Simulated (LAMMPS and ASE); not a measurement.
Interatomic potentials scored against PBE on 5 thermal frames of Ta (bcc), 54 atoms, from DFT MD at 300 K and 0 GPa (started from the crystal; by its diffusion the run was solid).

Reference: DFT, PBE, plane waves, the unnamed code's default PAW set, run with the unnamed code at one k-point, whose own sampling error enters the misses (most for metals); rms force 0.50 eV/Å, static pressure -0.2 GPa, which carries the basis error of a finite cutoff. Potentials ran in LAMMPS and ASE. The MPtrj networks were trained on PBE and PBE+U, and their training set holds relaxations of crystals, many of these compositions among them. Potentials trained on another functional, or fitted to measurement, also carry the gap between that and the reference.

- SevenNet-0: SevenNet-0, trained on MPtrj
- SevenNet-l3i5: SevenNet-l3i5, trained on MPtrj
- CHGNet r2SCAN: CHGNet transfer-learned on r2SCAN data
- Ta_param.pod: classical MD, LAMMPS pair style pod, file Ta_param.pod
- SNAP Ta06A.snap: classical MD, LAMMPS pair style snap, file Ta06A.snap
- fitted Lennard-Jones: Lennard-Jones 12-6 pair potential, with sigma and epsilon fitted to these very forces
- CHGNet 0.3.0: CHGNet 0.3.0, trained on MPtrj (PBE and PBE+U)
- EAM-type CuTa.eam.alloy: classical MD, LAMMPS pair style eam/alloy, file CuTa.eam.alloy
- MEAM library.meam-Ta: classical MD, LAMMPS pair style meam, file library.meam (library.meam-Ta)

Q: Which of these can stand in for the reference forces here, and which do worse than predicting no force at all?

A: Best of all: SNAP Ta06A.snap, 19 % of the rms force. Best of those that run as cheap classical or fitted potentials: SNAP Ta06A.snap, 19 %. Within 20 %: SNAP Ta06A.snap. Worse than zero force: none. All, as per cent of the rms force: SNAP Ta06A.snap 19, SevenNet-l3i5 26, EAM-type CuTa.eam.alloy 27, Ta_param.pod 37, fitted Lennard-Jones 38, SevenNet-0 47, CHGNet 0.3.0 50, MEAM library.meam-Ta 70, CHGNet r2SCAN 71.

Caution: the potential MEAM library.meam-Ta is a first-neighbour MEAM set with a 4 Å cutoff, used here without a parameter file and away from the static properties it was fitted to.
